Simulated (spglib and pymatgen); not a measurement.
```cif
data_Si4Tc4
_chemical_formula_sum 'Si4 Tc4'
_space_group_name_H-M_alt 'P213'
_space_group_IT_number 198
_space_group_name_Hall 'P 2ac 2ab 3'
_cell_length_a 4.74610
_cell_length_b 4.74610
_cell_length_c 4.74610
_cell_angle_alpha 90.000
_cell_angle_beta 90.000
_cell_angle_gamma 90.000
loop_
_atom_site_label
_atom_site_type_symbol
_atom_site_symmetry_multiplicity
_atom_site_Wyckoff_symbol
_atom_site_fract_x
_atom_site_fract_y
_atom_site_fract_z
_atom_site_occupancy
Si1 Si 4 a 0.84491 0.84491 0.84491 1
Tc1 Tc 4 a 0.13453 0.13453 0.13453 1
```

Question: List the strongest reflections for neutron radiation (λ = 1.5401 Å).

Answer: Simulated powder pattern, neutron, λ = 1.5401 Å (kinematic, ideal powder, no thermal factors, coherent scattering alone; the 30 strongest lines at most, above 1 %, up to 2θ = 90°):

| 2θ (°) | d (Å) | I/Imax (%) | hkl |
|---|---|---|---|
| 26.53 | 3.356 | 6.8 | (110) |
| 32.64 | 2.740 | 11 | (111) |
| 37.87 | 2.373 | 4.6 | (200) |
| 42.54 | 2.123 | 100 | (210)+(201) |
| 46.83 | 1.938 | 61 | (211) |
| 58.25 | 1.582 | 5.2 | (221) |
| 61.74 | 1.501 | 3.7 | (310)+(301) |
| 65.11 | 1.431 | 22 | (311) |
| 68.39 | 1.370 | 4.7 | (222) |
| 71.61 | 1.316 | 15 | (302)+(320) |
| 74.76 | 1.268 | 71 | (312)+(321) |
| 80.93 | 1.187 | 24 | (400) |
| 83.98 | 1.151 | 7.7 | (410)+(322) |
| 87.00 | 1.119 | 10 | (411)+(330) |

The structure is the DFT-relaxed one (GGA, GGA+U or r2SCAN) of Materials Project entry mp-1079910. Analysis: spglib and pymatgen, 0.01 Å.
